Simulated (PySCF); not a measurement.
Gas-phase reaction: 2 (CH₃)₂SiH₂ + SiH₂ = 3 SiH₄ + C₄H₆ (butadiene)

Method: PySCF energies plus ideal-gas RRHO corrections (1 bar). † marks an energy on the PBE0/def2-TZVP geometry and frequencies; other levels use their own. MP2 freezes the core. All species are closed-shell singlets. B3LYP is the form with VWN-RPA correlation. MP2 isn't extrapolated to the basis-set limit.

```csv
level,"ΔH°(298 K), kJ"
B3LYP/def2-TZVP†,78
BLYP/def2-TZVP†,58
MP2/def2-SVP†,85
PBE/def2-SVP,[?]
PBE0/def2-QZVP†,123
PBE0/def2-TZVP,[?]
LDA/def2-TZVP†,[?]
```

**Question.** Some entries are withheld; supply them.

**Answer.** 
- PBE/def2-SVP, ΔH°(298 K), kJ: 90
- PBE0/def2-TZVP, ΔH°(298 K), kJ: 119
- LDA/def2-TZVP†, ΔH°(298 K), kJ: 136
